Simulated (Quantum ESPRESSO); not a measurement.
Rb$_{3}$TlF$_{6}$, space group Fm-3m (No. 225):

```
CELL_PARAMETERS angstrom
      0.00000     4.75026     4.75026
      4.75026     0.00000     4.75026
      4.75026     4.75026     0.00000
ATOMIC_POSITIONS crystal
  Rb 0.75000 0.75000 0.75000
  Rb 0.25000 0.25000 0.25000
  Rb 0.50000 0.50000 0.50000
  Tl 0.00000 0.00000 0.00000
  F  0.77260 0.22740 0.22740
  F  0.22740 0.77260 0.77260
  F  0.22740 0.77260 0.22740
  F  0.77260 0.22740 0.77260
  F  0.22740 0.22740 0.77260
  F  0.77260 0.77260 0.22740
```
The cell comes from the Materials Project (a computed structure). It is Rb3TlF6 in Fm-3m; whether this form has been observed was not checked. Stability against distortions was not tested. Forces on the atoms reach 0.19 eV/Å at this level.

```tsv
site	Wyckoff letter	site symmetry
Rb1	c	-43m
Rb2	b	m-3m
Tl	a	m-3m
F	e	4mm
```

Cores are frozen. Against all-electron runs on small test molecules, this scheme's |Vzz| missed by −6 to +4 % (−29 % in KF) on F.

**Question.** Where does symmetry force the field gradient to vanish or to be axial, and what does the PAW reconstruction of the field gradient on a scalar-relativistic PBE ground state (a modified build of Quantum ESPRESSO, JTH datasets) give?

**Answer.** 
```tsv
site	by symmetry	Vzz (a.u.)	η_Q
Rb1	vanishes (cubic site)	0	–
Rb2	vanishes (cubic site)	0	–
Tl	vanishes (cubic site)	0	–
F	axial, η = 0 (an axis of order 3 or more)	0.849	0.00
```
